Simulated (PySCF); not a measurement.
CH₄GeO₂.

```xyz
8

O      2.3817     0.2443    -0.3556
C      1.4422    -0.4653    -0.0993
Ge    -0.4145     0.3024     0.0591
O     -1.6163    -1.0161     0.2390
H      1.5772    -1.5721     0.0703
H     -0.5187     1.1175     1.3582
H     -0.7049     1.1644    -1.1904
H     -1.8677    -1.4222    -0.6005
```

Geometry optimised at B3LYP-D3(BJ)/def2-SVP. This is a generated structure with no PubChem entry under its InChIKey; it may be hypothetical. Other conformers were not sampled.

Level of theory: PBE/pcSseg-1 in PySCF. Non-relativistic, no solvent.

Computed absolute GIAO shielding of each atom: isotropic value and principal components (ppm):
```tsv
atom	σ(iso)	σ11	σ22	σ33	span
O1	-574.7	-1572.9	-518.7	367.4	1940.2
C2	-65.1	-173.6	-84.1	62.3	236.0
Ge3	1375.6	1219.2	1277.9	1629.7	410.4
O4	321.0	297.5	327.9	337.7	40.2
H5	18.7	11.9	19.6	24.6	12.8
H6	26.2	20.1	22.4	36.2	16.1
H7	26.0	19.8	22.3	36.0	16.2
H8	30.6	22.4	25.5	44.0	21.6
```
